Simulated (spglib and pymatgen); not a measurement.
## MnGa2(CuSe2)3: a form to analyse

```yaml
crystal:
  lattice:
    - [0.00000, 11.89668, 5.60855]
    - [3.95249, 0.00000, 5.60855]
    - [3.95249, 11.89668, 0.00000]
  atoms:
    - { symbol: Mn, position: [0.41625, 0.41625, 0.58375] }
    - { symbol: Mn, position: [0.66625, 0.66625, 0.83375] }
    - { symbol: Ga, position: [0.74570, 0.08708, 0.92310] }
    - { symbol: Ga, position: [0.08708, 0.74570, 0.24412] }
    - { symbol: Ga, position: [0.00588, 0.32690, 0.16292] }
    - { symbol: Ga, position: [0.32690, 0.00588, 0.50430] }
    - { symbol: Cu, position: [0.58137, 0.24995, 0.75451] }
    - { symbol: Cu, position: [0.24995, 0.58137, 0.41417] }
    - { symbol: Cu, position: [0.83583, 0.49549, 0.00005] }
    - { symbol: Cu, position: [0.49549, 0.83583, 0.66863] }
    - { symbol: Cu, position: [0.91827, 0.91827, 0.08173] }
    - { symbol: Cu, position: [0.16827, 0.16827, 0.33173] }
    - { symbol: Se, position: [0.70908, 0.87084, 0.12696] }
    - { symbol: Se, position: [0.87084, 0.70908, 0.29312] }
    - { symbol: Se, position: [0.95688, 0.12304, 0.37916] }
    - { symbol: Se, position: [0.12304, 0.95688, 0.54092] }
    - { symbol: Se, position: [0.05041, 0.53911, 0.44831] }
    - { symbol: Se, position: [0.53911, 0.05041, 0.96217] }
    - { symbol: Se, position: [0.28783, 0.80169, 0.71089] }
    - { symbol: Se, position: [0.80169, 0.28783, 0.19959] }
    - { symbol: Se, position: [0.38106, 0.20088, 0.79172] }
    - { symbol: Se, position: [0.20088, 0.38106, 0.62634] }
    - { symbol: Se, position: [0.62366, 0.45828, 0.04912] }
    - { symbol: Se, position: [0.45828, 0.62366, 0.86894] }
```

### Question
Give it as an XYZ file.

### Answer

```xyz
24
Lattice="0.0000 11.8967 5.6086 3.9525 0.0000 5.6086 3.9525 11.8967 0.0000" Properties=species:S:1:pos:R:3 pbc="T T T"
Mn     3.9525    11.8967     4.6691
Mn     5.9287    17.8450     7.4734
Ga     3.9927    19.8532     4.6707
Ga     3.9123     3.9402     4.6707
Ga     1.9360     2.0082     1.8664
Ga     2.0165     9.8885     1.8664
Cu     3.9701    15.8925     4.6625
Cu     3.9349     7.9008     4.6625
Cu     1.9586     9.9442     7.4668
Cu     5.9464    13.8492     7.4668
Cu     3.9525    11.8967    10.3003
Cu     1.9762     5.9483     1.8875
Se     3.9438     9.9461     8.8611
Se     3.9612    13.8473     8.8611
Se     1.9849    15.8944     6.0568
Se     5.9200     7.8989     6.0568
Se     3.9028     5.9331     3.3064
Se     4.0022    17.8603     3.3064
Se     5.9785    11.8815     6.1106
Se     1.9265    11.9119     6.1106
Se     3.9232    13.9522     3.2638
Se     3.9817     9.8412     3.2638
Se     2.0055     8.0039     6.0681
Se     5.8995    15.7895     6.0681
```

Coordinates from mp-1221747 of the Materials Project (computed, not measured). Analysis: spglib and pymatgen, 0.01 Å.
